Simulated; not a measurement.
# Meshes and cutoff for the phonons of AgS (built on the sites of a database entry of CuO), part 2 of 3

Wanted: convergence of the phonons of AgS (built on the sites of a database entry of CuO) against cost.

DFT LDA, scalar-relativistic, plane waves, PAW.

So far, highest frequency on the path or at a solved wavevector (cm⁻¹): step 3 (phonons on a q mesh) 283; step 4 (q mesh 2×2×2) 279. The relaxed cell has a = 5.128 Å (conventional setting).

The structure was built from a prototype and need not be the compound's stable phase.

## Step 6: Another q mesh, q mesh 6×6×6

The q mesh is changed to 6×6×6, to see how far the force constants must reach.

Input file input.yaml:

```yaml
crystal:
  lattice:
    - [0.0, 2.5638909926, 2.5638909926]
    - [2.5638909926, 0.0, 2.5638909926]
    - [2.5638909926, 2.5638909926, 0.0]
  atoms:
    - { symbol: Ag, position: [0.0, 0.0, 0.0] }
    - { symbol: S, position: [0.5, 0.5, 0.5] }
kpoints:
  mp_grid: { grid: [12, 12, 12] }
hamiltonian:
  xc: lda
scf:
  occupations: { method: methfessel_paxton, width: 0.15 }
output:
  eigenvalues: true
phonons:
  method: dfpt
  qmesh: [6, 6, 6]
  temperatures: { t_max: 1000, t_step: 50 }
  qpath:
    path:
      - [[0.0, 0.0, 0.0], [0.5, 0.0, 0.5], [0.625, 0.25, 0.625]]
      - [[0.375, 0.375, 0.75], [0.0, 0.0, 0.0], [0.5, 0.5, 0.5], [0.5, 0.25, 0.75], [0.5, 0.0, 0.5]]
    npoints: 10
```

The run is started by

```console
dft run input.yaml --threads 8 --pin off --max-ram 14336MiB --backend cpu --events-out ev --progress --plain --runs-dir out
```

Numbers of over 12 decimals in the logs are rounded to 6 here.

The program printed:

```text
[...]
Crystal: 2 atoms, lattice volume = 33.708 Å³
Basis set: ecut = 420 eV, 645 PW (Γ), exchange–correlation on 50×50×50 points (8 copies of the dense FFT grid, shifted against one another)
Bands: 17, of which v1, the nominal top of the filled ones, is band 13 counted from 1 (12 counted from 0)
Symmetry: 48 space group operations
k-points: 72 of 1728
[...]
k-point 71: bands = [... 9 lower, 9.1384, 9.3898, 9.3898, 10.3085, 17.5886, 20.4933, 20.6479, 20.6479]
[...]
ASR residual: 1.009e-5 → 0.000e0 eV/Å²; symmetrization residual: 3.927e-6 eV/Å²
  ASR residual per site (eV/Å²): 1.01e-5 5.47e-6
  Γ frequencies (cm⁻¹): 0.00 0.00 0.00 248.70 248.70 248.70
--- Phonons (arbitrary-q DFPT): 16 irreducible q on the 6×6×6 mesh ---
[...]
interpolated dispersion: 62 rows × 6 modes
[...]
[key lines of the parts left out:]
SCF converged after 9 iterations
Free energy (F): -8327.674561 eV
Fermi energy:    12.324147 eV
```

It took 5.5 min on 8 threads of Arm Neoverse V2, shared host; peak memory 2.3 GiB; 41 min of CPU time.

Frequencies (cm⁻¹) solved at each irreducible wavevector; negative means imaginary. Frequencies by wavevector, by row:

| q in reciprocal lattice units | star | mode 1 | mode 2 | mode 3 | mode 4 | mode 5 | mode 6 |
| --- | --- | --- | --- | --- | --- | --- | --- |
| 0 0 0 | 1 | 0 | 0 | 0 | 248.7 | 248.7 | 248.7 |
| 0 0 0.1667 | 8 | 46.6 | 46.6 | 79.5 | 225.9 | 225.9 | 244.1 |
| 0 0 0.3333 | 8 | 58.8 | 58.8 | 132.2 | 145.6 | 145.6 | 218.5 |
| 0 0 -0.5 | 4 | -93.9 | -93.9 | 119.9 | 119.9 | 152.1 | 243.2 |
| 0 0.1667 0.1667 | 6 | 32.3 | 32.3 | 97.5 | 169 | 244.7 | 244.7 |
| 0 0.1667 0.3333 | 24 | 58 | 64.2 | 100.2 | 136.6 | 227.3 | 245.6 |
| 0 0.1667 -0.5 | 24 | 79 | 110 | 126.1 | 162.4 | 171 | 246.7 |
| 0 0.1667 -0.3333 | 24 | -103.2 | 78.9 | 122.4 | 142.4 | 178.9 | 245.5 |
| 0 0.1667 -0.1667 | 12 | 47.3 | 52.1 | 118.7 | 147.1 | 190.9 | 240.9 |
| 0 0.3333 0.3333 | 6 | 51.5 | 51.5 | 122.5 | 223.7 | 255.9 | 255.9 |
| 0 0.3333 -0.5 | 24 | 70.9 | 87.7 | 106.5 | 241.9 | 245.8 | 270.1 |
| 0 0.3333 -0.3333 | 12 | 81.3 | 86.4 | 125.1 | 179.8 | 213.5 | 263.9 |
| 0 -0.5 -0.5 | 3 | 58.1 | 58.1 | 97 | 264.2 | 264.2 | 279.2 |
| 0.1667 0.3333 -0.5 | 24 | 67.2 | 100.1 | 116.2 | 166.8 | 231.7 | 252.7 |
| 0.1667 0.3333 -0.3333 | 24 | 74.6 | 91.5 | 118.7 | 131.1 | 241.4 | 259.1 |
| 0.1667 -0.5 -0.3333 | 12 | 71.4 | 89.8 | 99.5 | 193.1 | 258.2 | 270.5 |

## Step 7: The series together

Times are for 8 threads of Arm Neoverse V2, shared host. Results by setting:

| no. | q mesh | k-mesh | lowest frequency on the path (cm⁻¹) | time | memory (GiB) |
| --- | --- | --- | --- | --- | --- |
| 1 | 2×2×2 | 12×12×12 | -93.87 | 17 s | 0.89 |
| 2 | 3×3×3 | 12×12×12 | -36.72 | 45 s | 1.4 |
| 3 | 6×6×6 | 12×12×12 | -97.29 | 5.5 min | 2.3 |

The runs together. Phonon density of states against wavenumber; read off at these points; values in 1/cm⁻¹/cell:

| wavenumber (cm⁻¹) | 2×2×2, 12×12×12 | 3×3×3, 12×12×12 | 6×6×6, 12×12×12 |
| --- | --- | --- | --- |
| -92 | 3.1e-4 | - | 0.00247 |
| -78 | 0.00326 | - | 0.00247 |
| -68 | 0.00587 | - | 0.00193 |
| -58 | 0.0155 | - | 0.00197 |
| -52 | 0.0155 | - | 0.00201 |
| -42 | 0.0149 | - | 0.00206 |
| -28 | 0.0114 | 1.8e-4 | 0.00157 |
| -12 | 0.00665 | 3.0e-4 | 0.0015 |
| -2 | 0.00521 | 3.7e-4 | 0.00154 |
| 12 | 0.00511 | 7.0e-4 | 0.00204 |
| 22 | 0.00611 | 0.00154 | 0.00309 |
| 38 | 0.0107 | 0.00517 | 0.00868 |
| 48 | 0.0163 | 0.0154 | 0.0152 |
| 58 | 0.0295 | 0.0412 | 0.0250 |
| 62 | 0.0223 | 0.0399 | 0.0283 |
| 78 | 0.02 | 0.0423 | 0.0429 |
| 88 | 0.00977 | 0.0344 | 0.0249 |
| 102 | 0.0141 | 0.0101 | 0.0334 |
| 112 | 0.0223 | 0.0292 | 0.0382 |
| 122 | 0.0394 | 0.0377 | 0.0352 |
| 128 | 0.0386 | 0.0424 | 0.0132 |
| 142 | 0.0173 | 0.0181 | 0.0372 |
| 152 | 0.0149 | 0.0159 | 0.0121 |
| 168 | 0.0137 | 0.0165 | 0.00861 |
| 178 | 0.0143 | 0.0140 | 0.00955 |
| 192 | 0.0159 | 0.0166 | 0.0126 |
| 202 | 0.0177 | 0.0156 | 0.0128 |
| 218 | 0.0216 | 0.0217 | 0.0135 |
| 232 | 0.0270 | 0.0362 | 0.0215 |
| 242 | 0.0545 | 0.0371 | 0.0529 |
| 248 | 0.0703 | 0.0287 | 0.048 |
| 258 | 0.0242 | 0.0244 | 0.0459 |
| 268 | 0.00542 | 0.0164 | 0.0169 |
| 282 | 0 | 0.0043 | 0 |

The runs together, line Ag. Partial phonon density of states, Ag against wavenumber; read off at these points; values in 1/cm⁻¹/cell:

| wavenumber (cm⁻¹) | 2×2×2, 12×12×12 | 3×3×3, 12×12×12 | 6×6×6, 12×12×12 |
| --- | --- | --- | --- |
| -100.0 | 0 | - | 1.4e-6 |
| -90.0 | 5.1e-5 | - | 4.8e-5 |
| -80.0 | 2.7e-4 | - | 3.1e-5 |
| -70.0 | 0.00158 | - | 1.5e-4 |
| -60.0 | 0.00644 | - | 2.2e-5 |
| -50.0 | 0.00773 | - | 3.0e-5 |
| -45.2 | 0.00936 | - | 3.8e-5 |
| -40.0 | 0.00820 | 0 | 1.9e-4 |
| -30.0 | 0.00662 | 9.6e-6 | 2.1e-4 |
| -20.0 | 0.00723 | 0 | 3.3e-4 |
| -10.0 | 0.00385 | 0 | 1.2e-4 |
| 0.0 | 1.7e-4 | 5.0e-5 | 4.0e-5 |
| 10.0 | 0.00187 | 1.1e-4 | 2.2e-4 |
| 20.0 | 0.00289 | 3.3e-4 | 8.3e-4 |
| 30.0 | 0.00701 | 0.00145 | 0.00255 |
| 40.0 | 0.00594 | 0.00374 | 0.00632 |
| 50.0 | 0.0134 | 0.0136 | 0.0119 |
| 60.0 | 0.0176 | 0.0260 | 0.0191 |
| 70.0 | 0.0136 | 0.0292 | 0.0278 |
| 75.4 | 0.0117 | 0.0282 | 0.0309 |
| 80.0 | 0.0126 | 0.0275 | 0.0257 |
| 90.0 | 0.00897 | 0.0251 | 0.0199 |
| 100.0 | 0.0119 | 0.0173 | 0.0243 |
| 110.0 | 0.0182 | 0.0238 | 0.0276 |
| 118.1 | 0.0316 | 0.0326 | 0.0373 |
| 120.0 | 0.0325 | 0.0330 | 0.0368 |
| 125.6 | 0.0337 | 0.0303 | 0.0176 |
| 130.0 | 0.0258 | 0.0300 | 0.0211 |
| 140.0 | 0.0140 | 0.0164 | 0.0279 |
| 150.0 | 0.01000 | 0.00937 | 0.0106 |
| 153.2 | 0.0117 | 0.00750 | 0.00651 |
| 160.0 | 0.00751 | 0.00618 | 0.00388 |
| 170.0 | 0.00634 | 0.00474 | 0.00294 |
| 180.0 | 0.00609 | 0.00390 | 0.00160 |
| 190.0 | 0.00478 | 0.00306 | 0.00256 |
| 200.0 | 0.00578 | 0.00326 | 0.00244 |
| 210.0 | 0.00515 | 0.00289 | 0.00185 |
| 220.0 | 0.00621 | 0.00331 | 0.00276 |
| 230.0 | 0.00584 | 0.00468 | 0.00257 |
| 240.0 | 0.00758 | 0.00651 | 0.00611 |
| 250.0 | 0.00737 | 0.00398 | 0.00672 |
| 260.0 | 0.00274 | 0.00335 | 0.00502 |
| 270.0 | 5.8e-4 | 0.00154 | 0.00174 |
| 280.0 | 6.6e-5 | 4.9e-4 | 2.3e-4 |
| 290.0 | 0 | 2.0e-4 | 0 |

## Step 8: Another k mesh, k-mesh 4×4×4, q mesh 2×2×2

The k mesh is changed to 4×4×4 on a small fixed q mesh, to find the coarsest that serves.

input.yaml, as its differences from that of step 6:

```diff
@@ -9,3 +9,3 @@
 kpoints:
-  mp_grid: { grid: [12, 12, 12] }
+  mp_grid: { grid: [4, 4, 4] }
 hamiltonian:
@@ -18,3 +18,3 @@
   method: dfpt
-  qmesh: [6, 6, 6]
+  qmesh: [2, 2, 2]
   temperatures: { t_max: 1000, t_step: 50 }
```

The program printed:

```text
[...]
Crystal: 2 atoms, lattice volume = 33.708 Å³
Basis set: ecut = 420 eV, 645 PW (Γ), exchange–correlation on 50×50×50 points (8 copies of the dense FFT grid, shifted against one another)
Bands: 17, of which v1, the nominal top of the filled ones, is band 13 counted from 1 (12 counted from 0)
Symmetry: 48 space group operations
k-points: 8 of 64
[...]
SCF iter   1: F=—  HF=-8327.763649 eV  |F-HF|=—  |Δ(HF+E_count)|=         —  Δρ=8.85e-3  dr2=2.02e-2  ethr=1.77e-3  ⟨swp⟩=4.8  Hψ=648  notcnv=0
[...]
SCF iter   7: F=-8327.756772 eV  HF=-8327.756772 eV  |F-HF|=0.00e0  |Δ(HF+E_count)|=  6.91e-11  S|Δr|=    0.00e0  Δρ=1.15e-7  dr2=2.68e-12  ethr=1.00e-12  ⟨swp⟩=6.6  Hψ=596  notcnv=0
SCF 1 converged in 7 iterations: F = -8327.756772 eV  dr2 = 2.68e-12
[...]
SCF converged after 7 iterations
[...]
Free energy (F): -8327.756772 eV
[...]
Internal energy: -8327.749035 eV  (E = F + TS)
E sigma→0 (E₀):  -8327.754838 eV
Entropy (-TS):   -0.007737 eV (-3.868 meV/atom)
Fermi energy:    12.367408 eV
[...]
--- Band table (eV; the first three rows and the last of 8) ---
  k-point 0: bands = [... 9 lower, 7.9216, 11.1451, 11.1451, 11.1451, 15.0703, 22.5923, 22.5923, 22.5923]
  k-point 1: bands = [... 9 lower, 8.2153, 9.5438, 12.4141, 12.4141, 17.0766, 20.3641, 20.9708, 20.9708]
  k-point 2: bands = [... 9 lower, 8.5425, 9.3862, 13.6065, 13.6065, 16.1604, 18.9254, 18.9254, 22.0908]
  k-point 7: bands = [... 9 lower, 9.1859, 9.4053, 9.4053, 10.3253, 17.5843, 20.4913, 20.6371, 20.6371]
[...]
ASR residual: 7.605e-5 → 0.000e0 eV/Å²; symmetrization residual: 1.765e-6 eV/Å²
  ASR residual per site (eV/Å²): 2.16e-5 7.61e-5
  Γ frequencies (cm⁻¹): 0.00 0.00 0.00 236.86 236.86 236.86
--- Phonons (arbitrary-q DFPT): 3 irreducible q on the 2×2×2 mesh ---
[...]
interpolated dispersion: 62 rows × 6 modes
[...]
```

Wall time 2.2 s (8 threads); peak memory 0.38 GiB.

The run finished; it serves as a test, and its numbers are not taken as the result.

## Step 9: Another k mesh, k-mesh 6×6×6, q mesh 2×2×2

The k mesh is changed to 6×6×6 on a small fixed q mesh, to find the coarsest that serves.

input.yaml, as its differences from that of step 8:

```diff
@@ -9,3 +9,3 @@
 kpoints:
-  mp_grid: { grid: [4, 4, 4] }
+  mp_grid: { grid: [6, 6, 6] }
 hamiltonian:
```

The program printed:

```text
[...]
Crystal: 2 atoms, lattice volume = 33.708 Å³
Basis set: ecut = 420 eV, 645 PW (Γ), exchange–correlation on 50×50×50 points (8 copies of the dense FFT grid, shifted against one another)
Bands: 17, of which v1, the nominal top of the filled ones, is band 13 counted from 1 (12 counted from 0)
Symmetry: 48 space group operations
k-points: 16 of 216
[...]
SCF iter   1: F=—  HF=-8327.634154 eV  |F-HF|=—  |Δ(HF+E_count)|=         —  Δρ=9.43e-3  dr2=2.02e-2  ethr=1.77e-3  ⟨swp⟩=4.9  Hψ=1298  notcnv=0
[...]
SCF iter   7: F=-8327.627844 eV  HF=-8327.627844 eV  |F-HF|=3.64e-12  |Δ(HF+E_count)|=  9.46e-11  S|Δr|=    0.00e0  Δρ=9.18e-8  dr2=3.99e-12  ethr=1.00e-12  ⟨swp⟩=6.2  Hψ=1145  notcnv=0
SCF 1 converged in 7 iterations: F = -8327.627844 eV  dr2 = 3.99e-12
[...]
SCF converged after 7 iterations
[...]
Free energy (F): -8327.627844 eV
[...]
Internal energy: -8327.618076 eV  (E = F + TS)
E sigma→0 (E₀):  -8327.625402 eV
Entropy (-TS):   -0.009769 eV (-4.884 meV/atom)
Fermi energy:    12.261570 eV
Step filling:    the computed levels leave a gap of 0.0107 eV = 0.1 smearing widths at the electron count; against every level under it full and every level over it empty, smearing changes F+E_penalty+E_count by -7.471 meV and its σ→0 estimate by -5.028 meV
[...]
--- Band table (eV; the first three rows and the last of 16) ---
  k-point 0: bands = [... 9 lower, 7.8724, 11.1787, 11.1787, 11.1787, 15.0792, 22.5976, 22.5976, 22.5976]
  k-point 1: bands = [... 9 lower, 8.0126, 10.0241, 11.8384, 11.8384, 16.5353, 20.7234, 22.0162, 22.0162]
  k-point 2: bands = [... 9 lower, 8.3218, 9.3596, 13.0022, 13.0022, 16.8095, 19.9412, 19.9412, 21.0031]
  k-point 15: bands = [... 9 lower, 9.0969, 9.1434, 9.5605, 10.2456, 16.2572, 19.9073, 21.7815, 22.0843]
[...]
ASR residual: 8.629e-5 → 0.000e0 eV/Å²; symmetrization residual: 9.443e-7 eV/Å²
  ASR residual per site (eV/Å²): 7.92e-6 8.63e-5
  Γ frequencies (cm⁻¹): 0.00 0.00 0.00 242.22 242.22 242.22
--- Phonons (arbitrary-q DFPT): 3 irreducible q on the 2×2×2 mesh ---
[...]
interpolated dispersion: 62 rows × 6 modes
[...]
```

Elapsed: 3.7 s, on 8 threads; peak memory 0.47 GiB; 23 s of CPU time.

The run finished; it serves as a test, and its numbers are not taken as the result.

## Step 10: Another k mesh, k-mesh 8×8×8, q mesh 2×2×2

The k mesh is changed to 8×8×8 on a small fixed q mesh, to find the coarsest that serves.

input.yaml, as its differences from that of step 9:

```diff
@@ -9,3 +9,3 @@
 kpoints:
-  mp_grid: { grid: [6, 6, 6] }
+  mp_grid: { grid: [8, 8, 8] }
 hamiltonian:
```

The program printed:

```text
[...]
Crystal: 2 atoms, lattice volume = 33.708 Å³
Basis set: ecut = 420 eV, 645 PW (Γ), exchange–correlation on 50×50×50 points (8 copies of the dense FFT grid, shifted against one another)
Bands: 17, of which v1, the nominal top of the filled ones, is band 13 counted from 1 (12 counted from 0)
Symmetry: 48 space group operations
k-points: 29 of 512
[...]
k-point 28: bands = [... 9 lower, 9.1169, 9.3843, 9.3843, 10.3020, 17.5927, 20.4954, 20.6546, 20.6546]
[...]
ASR residual: 5.357e-6 → 0.000e0 eV/Å²; symmetrization residual: 4.735e-6 eV/Å²
  ASR residual per site (eV/Å²): 5.19e-6 5.36e-6
  Γ frequencies (cm⁻¹): 0.00 0.00 0.00 261.25 261.25 261.25
--- Phonons (arbitrary-q DFPT): 3 irreducible q on the 2×2×2 mesh ---
[...]
interpolated dispersion: 62 rows × 6 modes
[...]
[key lines of the parts left out:]
SCF converged after 7 iterations
Free energy (F): -8327.672487 eV
Fermi energy:    12.516088 eV
```

It took 6.6 s on 8 threads; peak memory 0.52 GiB.

Frequencies (cm⁻¹) solved at each irreducible wavevector; negative means imaginary. Frequencies by wavevector, by row:

| q in reciprocal lattice units | star | mode 1 | mode 2 | mode 3 | mode 4 | mode 5 | mode 6 |
| --- | --- | --- | --- | --- | --- | --- | --- |
| 0 0 0 | 1 | 0 | 0 | 0 | 261.2 | 261.2 | 261.2 |
| 0 0 -0.5 | 4 | -78.7 | -78.7 | 122.2 | 122.2 | 155.3 | 248.5 |
| 0 -0.5 -0.5 | 3 | 72.6 | 72.6 | 116.7 | 274.2 | 274.2 | 285.3 |

The highest optical mode at the zone centre (no LO-TO term) is 261.2 cm⁻¹, +12.6 cm⁻¹ against the base run.

## Step 11: Another k mesh, q mesh 2×2×2

The k mesh is changed to 12×12×12 on a small fixed q mesh, to find the coarsest that serves.

input.yaml, as its differences from that of step 10:

```diff
@@ -9,3 +9,3 @@
 kpoints:
-  mp_grid: { grid: [8, 8, 8] }
+  mp_grid: { grid: [12, 12, 12] }
 hamiltonian:
```

The program printed:

```text
[...]
Crystal: 2 atoms, lattice volume = 33.708 Å³
Basis set: ecut = 420 eV, 645 PW (Γ), exchange–correlation on 50×50×50 points (8 copies of the dense FFT grid, shifted against one another)
Bands: 17, of which v1, the nominal top of the filled ones, is band 13 counted from 1 (12 counted from 0)
Symmetry: 48 space group operations
k-points: 72 of 1728
[...]
k-point 71: bands = [... 9 lower, 9.1384, 9.3898, 9.3898, 10.3085, 17.5886, 20.4933, 20.6479, 20.6479]
[...]
ASR residual: 1.009e-5 → 0.000e0 eV/Å²; symmetrization residual: 3.927e-6 eV/Å²
  ASR residual per site (eV/Å²): 1.01e-5 5.47e-6
  Γ frequencies (cm⁻¹): 0.00 0.00 0.00 248.70 248.70 248.70
--- Phonons (arbitrary-q DFPT): 3 irreducible q on the 2×2×2 mesh ---
[...]
interpolated dispersion: 62 rows × 6 modes
[...]
[key lines of the parts left out:]
SCF converged after 9 iterations
Free energy (F): -8327.674561 eV
Fermi energy:    12.324147 eV
```

Elapsed: 17 s, on 8 threads; peak memory 0.89 GiB.

The highest optical mode at the zone centre (no LO-TO term) is 248.7 cm⁻¹, +0.0 cm⁻¹ against the base run.

## Step 12: Another k mesh, k-mesh 18×18×18, q mesh 2×2×2

The k mesh is changed to 18×18×18 on a small fixed q mesh, to find the coarsest that serves.

input.yaml, as its differences from that of step 11:

```diff
@@ -9,3 +9,3 @@
 kpoints:
-  mp_grid: { grid: [12, 12, 12] }
+  mp_grid: { grid: [18, 18, 18] }
 hamiltonian:
```

The program printed:

```text
[...]
Crystal: 2 atoms, lattice volume = 33.708 Å³
Basis set: ecut = 420 eV, 645 PW (Γ), exchange–correlation on 50×50×50 points (8 copies of the dense FFT grid, shifted against one another)
Bands: 17, of which v1, the nominal top of the filled ones, is band 13 counted from 1 (12 counted from 0)
Symmetry: 48 space group operations
k-points: 195 of 5832
[...]
k-point 194: bands = [... 9 lower, 9.1341, 9.2998, 9.4628, 10.3006, 17.3700, 20.3536, 20.7418, 20.9905]
[...]
ASR residual: 1.232e-5 → 0.000e0 eV/Å²; symmetrization residual: 2.603e-6 eV/Å²
  ASR residual per site (eV/Å²): 1.23e-5 4.32e-6
  Γ frequencies (cm⁻¹): 0.00 0.00 0.00 251.99 251.99 251.99
--- Phonons (arbitrary-q DFPT): 3 irreducible q on the 2×2×2 mesh ---
[...]
interpolated dispersion: 62 rows × 6 modes
[...]
[key lines of the parts left out:]
SCF converged after 9 iterations
Free energy (F): -8327.682265 eV
Fermi energy:    12.345160 eV
```

Wall time 49 s (8 threads); peak memory 2.1 GiB; 6.1 min of CPU time.

Frequencies (cm⁻¹) solved at each irreducible wavevector; negative means imaginary. Frequencies by wavevector, by row:

| q in reciprocal lattice units | star | mode 1 | mode 2 | mode 3 | mode 4 | mode 5 | mode 6 |
| --- | --- | --- | --- | --- | --- | --- | --- |
| 0 0 0 | 1 | 0 | 0 | 0 | 252 | 252 | 252 |
| 0 0 -0.5 | 4 | -75.5 | -75.5 | 121.3 | 121.3 | 153.1 | 245.6 |
| 0 -0.5 -0.5 | 3 | 61.9 | 61.9 | 102.4 | 266.1 | 266.1 | 282.3 |

The highest optical mode at the zone centre (no LO-TO term) is 252.0 cm⁻¹, +3.3 cm⁻¹ against the base run.

## Step 13: The series together

Times are for 8 threads of Arm Neoverse V2, shared host. The runs compared:

| no. | k-mesh | lowest mode on the q mesh (acoustic modes at Γ apart) (cm⁻¹) | highest frequency on the path or at a solved wavevector (cm⁻¹) | time | memory (GiB) |
| --- | --- | --- | --- | --- | --- |
| 1 | 8×8×8 | -78.66 | 285.3 | 6.6 s | 0.52 |
| 2 | 12×12×12 | -93.87 | 279.3 | 17 s | 0.89 |
| 3 | 18×18×18 | -75.46 | 282.3 | 49 s | 2.1 |

The runs together. Table of phonon density of states by wavenumber; read off at these points; values in 1/cm⁻¹/cell:

| wavenumber (cm⁻¹) | 8×8×8 | 12×12×12 | 18×18×18 |
| --- | --- | --- | --- |
| -78 | 2.1e-4 | 0.00326 | 0 |
| -62 | 0.00401 | 0.0101 | 0.00351 |
| -52 | 0.0145 | 0.0155 | 0.0161 |
| -42 | 0.0137 | 0.0149 | 0.0155 |
| -28 | 0.00947 | 0.0114 | 0.00921 |
| -8 | 0.00513 | 0.00595 | 0.00599 |
| 8 | 0.00439 | 0.00499 | 0.00504 |
| 28 | 0.00659 | 0.0074 | 0.00714 |
| 42 | 0.0102 | 0.0127 | 0.0127 |
| 62 | 0.0175 | 0.0223 | 0.0301 |
| 72 | 0.0311 | 0.0209 | 0.0181 |
| 78 | 0.0255 | 0.02 | 0.0243 |
| 98 | 0.0224 | 0.0132 | 0.0121 |
| 112 | 0.0209 | 0.0223 | 0.0203 |
| 122 | 0.0409 | 0.0394 | 0.0400 |
| 132 | 0.0397 | 0.0102 | 0.0231 |
| 148 | 0.0145 | 0.0135 | 0.0127 |
| 168 | 0.0129 | 0.0137 | 0.0133 |
| 182 | 0.0135 | 0.0148 | 0.0144 |
| 202 | 0.0159 | 0.0177 | 0.0175 |
| 218 | 0.0192 | 0.0216 | 0.0202 |
| 238 | 0.0232 | 0.0378 | 0.0312 |
| 252 | 0.0783 | 0.0459 | 0.0575 |
| 272 | 0.00923 | 0.00283 | 0.00409 |
| 288 | 0 | - | - |

The runs together, line Ag. The partial phonon density of states, Ag by wavenumber; read off at these points; values in 1/cm⁻¹/cell:

| wavenumber (cm⁻¹) | 8×8×8 | 12×12×12 | 18×18×18 |
| --- | --- | --- | --- |
| -80.0 | 2.0e-6 | 2.8e-4 | 0 |
| -60.0 | 0.00234 | 0.00631 | 0.00216 |
| -40.0 | 0.00783 | 0.00823 | 0.00862 |
| -20.0 | 0.00494 | 0.00695 | 0.00587 |
| 0.0 | 6.9e-4 | 2.1e-4 | 0.00108 |
| 20.0 | 0.00359 | 0.00289 | 0.00311 |
| 40.0 | 0.00900 | 0.00602 | 0.00746 |
| 60.0 | 0.0113 | 0.0173 | 0.0189 |
| 80.0 | 0.0182 | 0.0124 | 0.0152 |
| 100.0 | 0.0141 | 0.0119 | 0.0119 |
| 120.0 | 0.0298 | 0.0324 | 0.0312 |
| 125.8 | 0.0326 | 0.0336 | 0.0328 |
| 128.2 | 0.0337 | 0.0323 | 0.0346 |
| 130.7 | 0.0352 | 0.0233 | 0.0322 |
| 140.0 | 0.0118 | 0.0140 | 0.0103 |
| 145.4 | 0.0133 | 0.00974 | 0.0124 |
| 160.0 | 0.00885 | 0.00752 | 0.00806 |
| 180.0 | 0.00532 | 0.00608 | 0.00616 |
| 200.0 | 0.00446 | 0.00572 | 0.00574 |
| 220.0 | 0.00508 | 0.00621 | 0.00618 |
| 240.0 | 0.00621 | 0.00759 | 0.00728 |
| 253.4 | 0.00901 | 0.00541 | 0.00718 |
| 260.0 | 0.00629 | 0.00275 | 0.00354 |
| 280.0 | 3.0e-4 | 6.8e-5 | 1.6e-4 |
| 300.0 | 0 | - | - |

(Part 2 of 3 ends here.)

[Logs are printed without paths, hosts, clocks, repeated set-up lines and the standing remarks that a program may print on its own settings, such as how far it seeks lower states.]

[Hosts, paths, dates, database ids (printed as entryN), source tags and the programs' standing remarks are cut or masked in the printed files.]
